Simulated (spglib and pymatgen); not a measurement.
Dy$_{5}$SbAu$_{2}$ structure problem

A powder of Dy5SbAu2 is tetragonal.

Simulated powder pattern, Cu Kα, λ = 1.54184 Å (kinematic, ideal powder, no thermal factors, no anomalous dispersion; the 18 strongest lines at most, above 1 %, up to 2θ = 90°):

```json
[
 {"2θ (°)": "13.67", "I/Imax (%)": "15"},
 {"2θ (°)": "31.45", "I/Imax (%)": "7.2"},
 {"2θ (°)": "31.79", "I/Imax (%)": "8.6"},
 {"2θ (°)": "32.38", "I/Imax (%)": "100"},
 {"2θ (°)": "35.28", "I/Imax (%)": "53"},
 {"2θ (°)": "35.58", "I/Imax (%)": "14"},
 {"2θ (°)": "41.82", "I/Imax (%)": "7.7"},
 {"2θ (°)": "43.01", "I/Imax (%)": "15"},
 {"2θ (°)": "45.08", "I/Imax (%)": "5.8"},
 {"2θ (°)": "45.77", "I/Imax (%)": "7.1"},
 {"2θ (°)": "47.98", "I/Imax (%)": "6.0"},
 {"2θ (°)": "50.75", "I/Imax (%)": "6.9"},
 {"2θ (°)": "51.39", "I/Imax (%)": "9.1"},
 {"2θ (°)": "55.84", "I/Imax (%)": "8.8"},
 {"2θ (°)": "56.21", "I/Imax (%)": "6.0"},
 {"2θ (°)": "66.19", "I/Imax (%)": "19"},
 {"2θ (°)": "68.69", "I/Imax (%)": "11"},
 {"2θ (°)": "87.03", "I/Imax (%)": "6.8"}
]
```

**Question.** Assign Miller indices and find the cell.

**Answer.** Centring I, a = 8.0447 Å, b = 8.0447 Å, c = 12.9593 Å, α = 90.00°, β = 90.00°, γ = 90.00°. Lines: 13.67° (002), 31.45° (220), 31.79° (114), 32.38° (213), 35.28° (310), 35.58° (204), 41.82° (006), 43.01° (215), 45.08° (400), 45.77° (323), 47.98° (330), 50.75° (420), 51.39° (413), 55.84° (316), 56.21° (334), 66.19° (523), 68.69° (318), 87.03° (2 1 11). The structure behind the pattern has space group I4/mcm (No. 140); the lines alone need not fix it.

Structure: Materials Project mp-1181498, relaxed with DFT. Worked out with spglib and pymatgen to 0.01 Å.
